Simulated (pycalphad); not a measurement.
All values are pycalphad results on the COST 507 light-alloy database (1999) (1 atm), not direct measurements. The database dates from 1999; later assessments differ in places, in temperatures and in the compounds included. Phase fractions are per mole of atoms.

Give the equilibrium state of Al-5.498Ta (wt.%) at 802 °C.


```
T = 1075.00 K, P = 101325 Pa, N = 1 mol of atoms
G = -49259 J/mol, H = 31877 J/mol, S = 75.48 J/(mol K)  (SER reference)
chemical potentials (J/mol): Al -48288, Ta -161205
phase             fraction      x(Al)      x(Ta)
LIQUID              0.9673     0.9996   0.000437
AL3M_D022           0.0327     0.7500     0.2500
```

Give the equilibrium state of Al-5.498Ta (wt.%) at 477 °C.


```
T = 750.00 K, P = 101325 Pa, N = 1 mol of atoms
G = -28532 J/mol, H = 11182 J/mol, S = 52.95 J/(mol K)  (SER reference)
chemical potentials (J/mol): Al -27474, Ta -150507
phase             fraction      x(Al)      x(Ta)
FCC_A1              0.9664     0.9998   0.000203
AL3M_D022           0.0336     0.7500     0.2500
```

Database names, with the compositions (at.%) that they take in these runs: AL3M_D022: Al 75 Ta 25. FCC_A1 is fcc.
